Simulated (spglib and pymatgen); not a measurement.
```
CELL_PARAMETERS angstrom
      0.00000     5.46770     5.46770
      5.46770     0.00000     5.46770
      5.46770     5.46770     0.00000
ATOMIC_POSITIONS crystal
  Cs 0.75000 0.75000 0.75000
  Cs 0.25000 0.25000 0.25000
  In 0.00000 0.00000 0.00000
  Cu 0.50000 0.50000 0.50000
  Br 0.74587 0.25413 0.25413
  Br 0.25413 0.74587 0.74587
  Br 0.25413 0.74587 0.25413
  Br 0.74587 0.25413 0.74587
  Br 0.25413 0.25413 0.74587
  Br 0.74587 0.74587 0.25413
```

**Question.** Compute the reciprocal basis b1, b2, b3 (a_i·b_j = 2π δ_ij).

**Answer.** rows in 1/Å:
```
-0.5746   0.5746   0.5746
 0.5746  -0.5746   0.5746
 0.5746   0.5746  -0.5746
```

Zone volume 0.7587 Å⁻³.

**Question.** Reduce the Γ-centred 7×7×7 Monkhorst–Pack mesh by symmetry and time reversal: how many points are left?

**Answer.** 20 of 343.

Structure: Materials Project mp-1113481, relaxed with DFT. By spglib and pymatgen, symprec 0.01 Å.
